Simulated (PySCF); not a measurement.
C4H7FO, SMILES [C@H]1(C[C@H](O)C1)F. Geometry optimised at PBE-D3(BJ)/def2-SVP. The structure was generated by enumeration; whether it is a known compound was not checked. The values are those of a single conformer.

Computed equilibrium geometry at PBE-D3(BJ)/def2-SVP (PySCF confirms it by a frequency run) as bond lengths and angles (one conformer of several):
Atoms: O1 C2 C3 C4 F5 C6 H7 H8 H9 H10 H11 H12 H13. Bond lengths (Å): O1–C2 1.406, O1–H7 0.975, C2–C3 1.543, C2–C6 1.559, C2–H8 1.117, C3–C4 1.540, C3–H9 1.107, C3–H10 1.109, C4–F5 1.382, C4–C6 1.540, C4–H11 1.112, C6–H12 1.108, C6–H13 1.108. Bond angles (°): C2–O1–H7 107.6, O1–C2–C3 113.9, O1–C2–C6 119.2, O1–C2–H8 111.6, C3–C2–C6 88.7, C3–C2–H8 110.8, C6–C2–H8 110.6, C2–C3–C4 88.0, C2–C3–H9 119.5, C2–C3–H10 108.6, C4–C3–H9 119.7, C4–C3–H10 109.2, H9–C3–H10 109.9, C3–C4–F5 116.7, C3–C4–C6 89.5, C3–C4–H11 112.7, F5–C4–C6 116.8, F5–C4–H11 107.7, C6–C4–H11 112.7, C2–C6–C4 87.4, C2–C6–H12 108.8, C2–C6–H13 120.0, C4–C6–H12 109.1, C4–C6–H13 119.3, H12–C6–H13 110.1.
